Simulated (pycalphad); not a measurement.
## Effect of Al content in Zn-Al

Computed with pycalphad from the COST 507 light-alloy database (1999), at 1 atm. The data set is of 1999 and partly superseded. Phase fractions are per mole of atoms.

```csv
alloy,liquidus (K),first solid,solidus (K),phases at 380 K
Zn-0.1365Al (wt.%),691,hcp (Zn),689,"hcp (Zn) 1.00, fcc under 0.01"
Zn-0.4151Al (wt.%),689,hcp (Zn),681,"hcp (Zn) 0.99, fcc 0.01"
Zn-0.5532Al (wt.%),688,hcp (Zn),677,"hcp (Zn) 0.99, fcc 0.01"
Zn-1.115Al (wt.%),683,hcp (Zn),660,"hcp (Zn) 0.97, fcc 0.03"
```
